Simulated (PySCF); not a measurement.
Gas-phase reaction: 2 AlCl3.H2O = 2 AlO + 2 H2 + 3 Cl2

Computed with PySCF and rigid-rotor harmonic-oscillator thermochemistry at 1 bar. † marks an energy on the PBE0/def2-TZVP geometry and frequencies; other levels use their own. Open shells (unrestricted): AlO (multiplicity 2); the rest are closed-shell singlets. B3LYP is the form with VWN-RPA correlation. Adducts (AlCl3.H2O) have no counterpoise correction, and HF, PBE, BLYP, B3LYP and PBE0 lack dispersion. AlCl3.H2O: computed as isolated molecules; such fragments, hydroxides, amides, oligomers or adducts are transient or little studied in the gas. The harmonic model lacks anharmonicity and excited electronic states, which grow with temperature; levels with a mode under 35 cm⁻¹ are left out. Soft modes under 120 cm⁻¹ make the harmonic entropy rough for AlCl3.H2O.

```csv
level,"ΔE electronic, kJ","ΔH°(298 K), kJ","ΔS°(298 K), J/K","ΔG°(1000 K), kJ"
B3LYP/def2-TZVP†,1967,1898,611,1294
BLYP/def2-TZVP†,1817,1748,611,1145
M06-2X/def2-TZVP†,2125,2056,611,1453
PBE/def2-SVP,2065,1998,621,1384
PBE0/def2-QZVP†,2075,2005,611,1402
PBE0/def2-SVP†,2228,2159,611,1556
PBE0/def2-TZVP,2072,2003,611,1400
r2SCAN/def2-TZVP†,2086,2017,611,1414
LDA/def2-TZVP†,2101,2032,611,1429
ωB97X-V/def2-TZVP†,2131,2062,611,1459
```
ΔH° is lowest at BLYP/def2-TZVP† and highest at PBE0/def2-SVP†. No reference value is set beside these.
